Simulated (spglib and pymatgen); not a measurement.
The cell below is in an arbitrary setting: basis, origin, orientation and order of atoms are not standard.

```yaml
crystal:
  lattice:
    - [-6.62033, -4.27225, 1.28869]
    - [10.77722, -16.25035, 1.49243]
    - [4.08965, -12.61884, 3.90700]
  atoms:
    - { symbol: Cd, position: [0.89079, 0.40895, 0.77941] }
    - { symbol: Cd, position: [0.89079, 0.65895, 0.77941] }
    - { symbol: Sc, position: [0.39079, 0.53395, 0.77941] }
    - { symbol: Sc, position: [0.89079, 0.53395, 0.27941] }
    - { symbol: Sc, position: [0.89079, 0.03395, 0.77941] }
    - { symbol: Sc, position: [0.39079, 0.53395, 0.27941] }
    - { symbol: Se, position: [0.89079, 0.79374, 0.77941] }
    - { symbol: Se, position: [0.89079, 0.25458, 0.31857] }
    - { symbol: Se, position: [0.89079, 0.81332, 0.24025] }
    - { symbol: Se, position: [0.42995, 0.33290, 0.70109] }
    - { symbol: Se, position: [0.35163, 0.73500, 0.85773] }
    - { symbol: Se, position: [0.35163, 0.25458, 0.31857] }
    - { symbol: Se, position: [0.42995, 0.81332, 0.24025] }
    - { symbol: Se, position: [0.89079, 0.27416, 0.77941] }
```

### Question
Find the space group, the conventional cell and the occupied Wyckoff positions.

### Answer
Cubic, point group m-3m, Pearson symbol cF56, spinel structure; the primitive cell holds 14 atoms. Sites, in one of the equivalent choices of origin:

Space group Fd-3m, origin choice 1 (No. 227); a = b = c = 11.291 Å, α = β = γ = 90.00°

| atom | site | symmetry | x | y | z |
|---|---|---|---|---|---|
| Sc | 16d | .-3m | 0.6250 | 0.6250 | 0.6250 |
| Cd | 8a | -43m | 0.0000 | 0.0000 | 0.0000 |
| Se | 32e | .3m | 0.3848 | 0.3848 | 0.3848 |

Structure: Materials Project mp-1104166, relaxed with DFT. (spglib and pymatgen; tolerance 0.01 Å.)
